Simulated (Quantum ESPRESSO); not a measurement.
```xyz
10
Lattice="0.0000 4.5522 4.5522 4.5522 0.0000 4.5522 4.5522 4.5522 0.0000" Properties=species:S:1:pos:R:3 pbc="T T T"
K      6.8283     6.8283     6.8283
K      2.2761     2.2761     2.2761
Tl     4.5522     4.5522     4.5522
Ga     0.0000     0.0000     0.0000
F      1.9269     4.5522     4.5522
F      7.1775     4.5522     4.5522
F      4.5522     1.9269     4.5522
F      4.5522     7.1775     4.5522
F      4.5522     4.5522     1.9269
F      4.5522     4.5522     7.1775
```
Geometry: a computed entry of the Materials Project; it was not checked against measured cells. It is K2TlGaF6 in Fm-3m; whether this form has been observed was not checked. Stability against distortions was not tested.

A lattice sum over point charges, one formal value an element (K +1, Tl +1, Ga +3, F -1), with no Sternheimer factor, costs far less than a self-consistent run. Taken along the main axis of each site's self-consistent tensor, it gives:

```json
[
 {"site": "F (atoms 5, 6, 7, 8, 9, 10)", "V along that axis, point charges (a.u.)": "0.105"}
]
```

Q: How do the values of the PAW reconstruction of the field gradient on a scalar-relativistic PBE ground state (a modified build of Quantum ESPRESSO, JTH datasets) compare?

A: 
```json
[
 {"site": "F", "Vzz, PAW (a.u.)": "0.937", "PAW over point charges": "8.9"}
]
```
  Cores are frozen. Against all-electron runs on small test molecules, this scheme's |Vzz| missed by −6 to +4 % (−29 % in KF) on F.
